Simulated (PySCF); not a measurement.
Gas-phase reaction: (CH3)3SiCl → (CH3)3Si + Cl

Energies from PySCF, thermal terms from the rigid-rotor harmonic-oscillator model, ideal gas at 1 bar. † marks an energy on the PBE0/def2-TZVP geometry and frequencies; other levels use their own. MP2 freezes the core. 6-31G* has spherical d functions here. Open shells (unrestricted): (CH3)3Si (multiplicity 2), Cl (multiplicity 2, electronic degeneracy 6); the rest are closed-shell singlets. Spin-orbit splitting is ignored; it lowers the true energy and changes the entropy of Cl. B3LYP is the form with VWN-RPA correlation. (CH3)3Si: computed as isolated molecules; such fragments, hydroxides, amides, oligomers or adducts are transient or little studied in the gas. MP2 isn't extrapolated to the basis-set limit; its ΔH°(298 K) is 468.9 kJ in def2-SVP and 504.2 kJ in def2-TZVPP. The harmonic model lacks anharmonicity and excited electronic states, which grow with temperature; levels with a mode under 35 cm⁻¹ are left out. Internal rotation in (CH3)3SiCl, (CH3)3Si is treated as a harmonic vibration of one conformer, which makes the entropy rough.

ΔH° and ΔS° at 298 K: B3LYP/6-31G* 456 kJ, 144 J/K; BLYP/def2-TZVP† 454 kJ, 143 J/K; MP2/def2-TZVPP† 504 kJ, 143 J/K; PBE0/def2-SVP† 474 kJ, 143 J/K; PBE0/def2-TZVP 479 kJ, 143 J/K.

With the heat capacities included, give log10 K (1 bar) at 600, 1200, 1400, 1600, 2500 K from B3LYP/6-31G*, BLYP/def2-TZVP†, MP2/def2-TZVPP†, PBE0/def2-SVP†, PBE0/def2-TZVP.


| T (K) | B3LYP/6-31G* | BLYP/def2-TZVP† | MP2/def2-TZVPP† | PBE0/def2-SVP† | PBE0/def2-TZVP |
|---|---|---|---|---|---|
| 600 | -32.2 | -32.0 | -36.4 | -33.8 | -34.2 |
| 1200 | -12.4 | -12.3 | -14.5 | -13.2 | -13.4 |
| 1400 | -9.5 | -9.5 | -11.4 | -10.3 | -10.4 |
| 1600 | -7.4 | -7.4 | -9.0 | -8.1 | -8.2 |
| 2500 | -2.1 | -2.1 | -3.2 | -2.5 | -2.6 |
